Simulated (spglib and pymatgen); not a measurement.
Space group C2 (No. 5); a = 6.7137 Å, b = 8.4779 Å, c = 4.5964 Å, α = γ = 90.00°, β = 103.13°

| atom | site | symmetry | x | y | z |
|---|---|---|---|---|---|
| Li | 2a | 2 | 0.0000 | 0.7493 | 0.0000 |
| Mo | 2a | 2 | 0.0000 | 0.1233 | 0.0000 |
| P | 4c | 1 | 0.2057 | 0.4600 | 0.4118 |
| O | 4c | 1 | 0.1350 | 0.9412 | 0.2900 |
| O | 4c | 1 | 0.2455 | 0.5971 | 0.2109 |
| O | 4c | 1 | 0.1745 | 0.3020 | 0.2544 |
| O | 2b | 2 | 0.5000 | 0.0218 | 0.5000 |

### Question
Decompose the zone-centre vibrations into irreducible representations and say which are IR or Raman active.

### Answer
Point group 2, 11 atoms in the primitive cell, 33 modes. Γ = 15A + 18B. Acoustic: A + 2B. IR active: 14A + 16B. Raman active: 14A + 16B. Silent: none. (Labels as in phonopy's character tables, standard setting.)

The structure is the DFT-relaxed one (GGA, GGA+U or r2SCAN) of Materials Project entry mp-26293. By spglib and pymatgen, symprec 0.01 Å.
